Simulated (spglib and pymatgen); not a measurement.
Space group P4/mmm (No. 123); a = b = 4.1271 Å, c = 8.2543 Å, α = β = γ = 90.00°

```json
[
 {"atom": "La", "site": "1b", "symmetry": "4/mmm", "x": "0.0000", "y": "0.0000", "z": "0.5000"},
 {"atom": "Gd", "site": "1a", "symmetry": "4/mmm", "x": "0.0000", "y": "0.0000", "z": "0.0000"},
 {"atom": "B", "site": "8t", "symmetry": ".m.", "x": "0.1994", "y": "0.5000", "z": "0.2478"},
 {"atom": "B", "site": "2h", "symmetry": "4mm", "x": "0.5000", "y": "0.5000", "z": "0.3992"},
 {"atom": "B", "site": "2h", "symmetry": "4mm", "x": "0.5000", "y": "0.5000", "z": "0.0988"}
]
```

Task: Generate every atomic position in the conventional cell.

Result: 14 atoms, in fractional coordinates:

| atom | x | y | z |
|---|---|---|---|
| La | 0.0000 | 0.0000 | 0.5000 |
| Gd | 0.0000 | 0.0000 | 0.0000 |
| B | 0.1994 | 0.5000 | 0.2478 |
| B | 0.1994 | 0.5000 | 0.7522 |
| B | 0.5000 | 0.1994 | 0.2478 |
| B | 0.5000 | 0.1994 | 0.7522 |
| B | 0.5000 | 0.8006 | 0.2478 |
| B | 0.5000 | 0.8006 | 0.7522 |
| B | 0.8006 | 0.5000 | 0.2478 |
| B | 0.8006 | 0.5000 | 0.7522 |
| B | 0.5000 | 0.5000 | 0.3992 |
| B | 0.5000 | 0.5000 | 0.6008 |
| B | 0.5000 | 0.5000 | 0.0988 |
| B | 0.5000 | 0.5000 | 0.9012 |

Coordinates from mp-1222806 of the Materials Project (computed, not measured). Worked out with spglib and pymatgen to 0.01 Å.
